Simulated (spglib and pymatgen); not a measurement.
```yaml
crystal:
  lattice:
    - [4.95433, 0.00000, 0.00000]
    - [0.00000, 3.34620, 0.00000]
    - [-0.00741, 0.00000, 5.85837]
  atoms:
    - { symbol: Co, position: [0.50000, 0.50000, 0.50000] }
    - { symbol: Ni, position: [0.00000, 0.00000, 0.00000] }
    - { symbol: As, position: [0.69215, 0.50000, 0.86250] }
    - { symbol: As, position: [0.30785, 0.50000, 0.13750] }
    - { symbol: As, position: [0.19854, 0.00000, 0.63114] }
    - { symbol: As, position: [0.80146, 0.00000, 0.36886] }
```

Give it as an XYZ file.


```xyz
6
Lattice="4.9543 0.0000 0.0000 0.0000 3.3462 0.0000 -0.0074 0.0000 5.8584" Properties=species:S:1:pos:R:3 pbc="T T T"
Co     2.4735     1.6731     2.9292
Ni     0.0000     0.0000     0.0000
As     3.4227     1.6731     5.0528
As     1.5242     1.6731     0.8055
As     0.9790     0.0000     3.6975
As     3.9680     0.0000     2.1609
```

Coordinates from mp-1226018 of the Materials Project (computed, not measured). (spglib and pymatgen; tolerance 0.01 Å.)
